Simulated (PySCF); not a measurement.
Gas-phase reaction: 6 GeH₂ + 2 NH₃ = 3 Ge₂H₆ + N₂

Energies from PySCF, thermal terms from the rigid-rotor harmonic-oscillator model, ideal gas at 1 bar. † marks an energy on the PBE0/def2-TZVP geometry and frequencies. MP2 freezes the core. All species are closed-shell singlets. Ge: all electrons, no relativistic terms. GeH₂: computed as isolated molecules; such fragments, hydroxides, amides, oligomers or adducts are transient or little studied in the gas. MP2 isn't extrapolated to the basis-set limit; its ΔH°(298 K) is -1123.1 kJ in def2-SVP and -1116.2 kJ in def2-TZVPP. The harmonic model lacks anharmonicity and excited electronic states, which grow with temperature; levels with a mode under 35 cm⁻¹ are left out. Internal rotation in Ge₂H₆ is treated as a harmonic vibration of one conformer, which makes the entropy rough.

ΔH° and ΔS° at 298 K: MP2/def2-SVP† -1123 kJ, -616 J/K; MP2/def2-TZVPP† -1116 kJ, -616 J/K; PBE/def2-TZVP† -963 kJ, -616 J/K.

### Question
With the heat capacities included, give log10 K (1 bar) at 500, 800, 1600, 2000, 2500 K from MP2/def2-SVP†, MP2/def2-TZVPP†, PBE/def2-TZVP†.

### Answer
| T (K) | MP2/def2-SVP† | MP2/def2-TZVPP† | PBE/def2-TZVP† |
|---|---|---|---|
| 500 | 85.3 | 84.6 | 68.5 |
| 800 | 41.8 | 41.3 | 31.3 |
| 1600 | 6.6 | 6.4 | 1.4 |
| 2000 | 0.0 | -0.2 | -4.2 |
| 2500 | -5.2 | -5.3 | -8.6 |
